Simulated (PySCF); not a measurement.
Gas-phase reaction: HSiNH₂ = NH₂ + SiH

Energies from PySCF (xtb for GFN2), thermal terms from the rigid-rotor harmonic-oscillator model, ideal gas at 1 bar. † marks an energy on the PBE0/def2-TZVP geometry and frequencies; other levels use their own. MP2 freezes the core. 6-31G* has spherical d functions here. Open shells (unrestricted): NH₂ (multiplicity 2), SiH (multiplicity 2, electronic degeneracy 4); the rest are closed-shell singlets. GFN2 has no spin-polarisation term. Spin-orbit splitting is ignored; it lowers the true energy and changes the entropy of SiH. B3LYP is the form with VWN-RPA correlation. HSiNH₂: computed as isolated molecules; such fragments, hydroxides, amides, oligomers or adducts are transient or little studied in the gas. MP2 isn't extrapolated to the basis-set limit; its ΔH°(298 K) is 439.7 kJ in def2-SVP and 461.6 kJ in def2-TZVPP. The harmonic model lacks anharmonicity and excited electronic states, which grow with temperature; levels with a mode under 35 cm⁻¹ are left out. Internal rotation in HSiNH₂ is treated as a harmonic vibration of one conformer, which makes the entropy rough.

ΔH° and ΔS° at 298 K: B3LYP/6-31G* 421 kJ, 148 J/K; GFN2-xTB 530 kJ, 142 J/K; M06-2X/def2-TZVP† 456 kJ, 148 J/K; MP2/def2-TZVPP† 462 kJ, 148 J/K; PBE/def2-SVP 453 kJ, 148 J/K.

Problem. With the heat capacities included, give log10 K (1 bar) at 800, 1200, 1400, 2000, 2500 K from B3LYP/6-31G*, GFN2-xTB, M06-2X/def2-TZVP†, MP2/def2-TZVPP†, PBE/def2-SVP.

Solution. 
```tsv
T (K)	B3LYP/6-31G*	GFN2-xTB	M06-2X/def2-TZVP†	MP2/def2-TZVPP†	PBE/def2-SVP
800	-19.7	-27.1	-22.0	-22.3	-21.8
1200	-10.5	-15.6	-12.0	-12.3	-12.0
1400	-7.9	-12.4	-9.2	-9.4	-9.2
2000	-3.3	-6.5	-4.2	-4.4	-4.2
2500	-1.2	-3.8	-1.9	-2.0	-1.9
```
